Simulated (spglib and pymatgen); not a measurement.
## KH₄F₅: a form to analyse

```
KH4F5
1.0
   -3.42452     3.42452     5.58932
    3.42452    -3.42452     5.58932
    3.42452     3.42452    -5.58932
K H F
2 8 10
Direct
  0.75000   0.25000   0.50000
  0.00000   0.00000   0.00000
  0.15913   0.94629   0.60846
  0.69629   0.58783   0.28716
  0.33783   0.55067   0.39154
  0.30067   0.40913   0.71284
  0.59087   0.30371   0.89154
  0.05371   0.66217   0.21284
  0.41217   0.69933   0.10846
  0.44933   0.84087   0.78716
  0.25000   0.75000   0.50000
  0.50000   0.50000   0.00000
  0.09755   0.07207   0.68368
  0.82207   0.63839   0.47452
  0.38839   0.41387   0.31632
  0.16387   0.34755   0.52548
  0.65245   0.17793   0.81632
  0.92793   0.61161   0.02548
  0.36161   0.83613   0.18368
  0.58613   0.90245   0.97452
```

Question: Give the reciprocal lattice vectors (with 2π) and the volume of the Brillouin zone.

Answer: rows in 1/Å:
```
0.0000  0.9174  0.5621
0.9174  0.0000  0.5621
0.9174  0.9174  0.0000
```

Zone volume 0.9461 Å⁻³.

Question: Reduce the Γ-centred 10×10×10 Monkhorst–Pack mesh by symmetry and time reversal: how many points are left?

Answer: 144 of 1000.

Question: Give a standard band path and its points in this reciprocal basis.

Answer: This is not unique; one that fits is the path of Hinuma et al. (seekpath, lattice type tI2): Γ–X, X–P, P–N, N–Γ, Γ–M, M–S, S_0–Γ, X–R, G–M.

```csv
point,k1,k2,k3
Γ,0.0000,0.0000,0.0000
X,0.0000,0.0000,0.5000
P,0.2500,0.2500,0.2500
N,0.0000,0.5000,0.0000
M,0.5000,0.5000,-0.5000
S,0.3438,0.6562,-0.3438
S_0,-0.3438,0.3438,0.3438
R,-0.1877,0.1877,0.5000
G,0.5000,0.5000,-0.1877
```

Coordinates from mp-632812 of the Materials Project (computed, not measured). (spglib and pymatgen; tolerance 0.01 Å.)
